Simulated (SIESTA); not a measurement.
Band structure of LaPdO4 (P1, 6 atoms in the cell).

```yaml
crystal:
  lattice:
    - [1.92884, 1.11362, 6.00427]
    - [-1.92884, 1.11362, 6.00427]
    - [0.00000, -2.22723, 6.00427]
  atoms:
    - { symbol: La, position: [0.99996, 0.99892, 0.99809] }
    - { symbol: Pd, position: [0.47987, 0.52028, 0.50575] }
    - { symbol: O, position: [0.59930, 0.62371, 0.60976] }
    - { symbol: O, position: [0.40435, 0.37298, 0.39104] }
    - { symbol: O, position: [0.14275, 0.17442, 0.14603] }
    - { symbol: O, position: [0.87378, 0.80970, 0.84933] }
```

Method: GGA PBEsol, numerical atomic orbitals TZP, PseudoDojo PBEsol standard norm-conserving potentials (rewritten from UPF to PSML) in SIESTA.

Settings: XC.functional = GGA; XC.authors = PBEsol; potentials = PseudoDojo PBEsol standard; PAO.BasisSize = TZP; PAO.EnergyShift = 0.01 Ry; MeshCutoff = 350 Ry; kgrid.MonkhorstPack = 5 5 5; OccupationFunction = MP; OccupationMPOrder = 0; ElectronicTemperature = 272 meV; MaxSCFIterations = 150; SCF.Mixer.Method = Pulay; SCF.Mixer.Weight = 0.25; SCF.Mixer.History = 6.

The starting cell comes from a database of computed structures (which also holds hypothetical and non-ambient phases and stackings), without a prior relaxation at this level. Its atoms were displaced at random from the sites of space group no. 166. Spin polarisation is off; with an odd number of electrons in the cell that forces a metal, and a magnetic state may lie lower. Values carry the incompleteness of an atom-centred basis.

Levels in eV from the Fermi level, bands 24 to 29:
| point | 24 | 25 | 26 | 27 | 28 | 29 |
|---|---|---|---|---|---|---|
| Γ | -1.12 | -0.73 | -0.25 | 0.15 | 0.23 | 0.93 |
| L | -0.91 | -0.68 | -0.28 | -0.15 | 1.39 | 1.97 |
| B1 | -1.04 | -0.80 | -0.34 | -0.23 | 0.24 | 1.43 |
| B | -1.05 | -0.74 | -0.45 | -0.37 | 0.25 | 1.52 |
| Z | -0.52 | -0.14 | -0.11 | 0.22 | 0.76 | 0.96 |
| X | -0.98 | -0.70 | -0.38 | -0.26 | 0.18 | 1.43 |
| Q | -0.97 | -0.70 | -0.43 | -0.33 | 0.22 | 1.48 |
| F | -1.04 | -0.98 | -0.80 | -0.63 | 1.44 | 1.67 |
| P1 | -1.12 | -0.67 | -0.58 | -0.50 | 1.45 | 1.73 |
| P | -1.13 | -0.62 | -0.59 | -0.51 | 1.37 | 1.74 |

Bands cross the Fermi level along this path, so the cell is metallic at this level.

Higher empty bands are left out: an atom-centred basis made for the valence describes them poorly.
